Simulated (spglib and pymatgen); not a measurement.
```
PmPr3
1.0
   -2.62677     2.62677     5.22157
    2.62677    -2.62677     5.22157
    2.62677     2.62677    -5.22157
Pr Pm
3 1
Direct
  0.75000   0.25000   0.50000
  0.25000   0.75000   0.50000
  0.50000   0.50000   0.00000
  0.00000   0.00000   0.00000
```

Task: Compute the reciprocal basis b1, b2, b3 (a_i·b_j = 2π δ_ij).

Result: rows in 1/Å:
```
0.0000  1.1960  0.6017
1.1960  0.0000  0.6017
1.1960  1.1960  0.0000
```

Zone volume 1.721 Å⁻³.

Task: How many irreducible k-points remain of a Γ-centred 6×6×6 mesh, with time reversal?

Result: 30 of 216.

Task: Give a standard band path and its points in this reciprocal basis.

Result: Several could match; the one computed here: the path of Hinuma et al. (seekpath, lattice type tI2): Γ–X, X–P, P–N, N–Γ, Γ–M, M–S, S_0–Γ, X–R, G–M.

```
point       k1      k2       k3
-----  -------  ------  -------
Γ       0.0000  0.0000   0.0000
X       0.0000  0.0000   0.5000
P       0.2500  0.2500   0.2500
N       0.0000  0.5000   0.0000
M       0.5000  0.5000  -0.5000
S       0.3133  0.6867  -0.3133
S_0    -0.3133  0.3133   0.3133
R      -0.1265  0.1265   0.5000
G       0.5000  0.5000  -0.1265
```

The structure is the DFT-relaxed one (GGA, GGA+U or r2SCAN) of Materials Project entry mp-1186635. (spglib and pymatgen; tolerance 0.01 Å.)
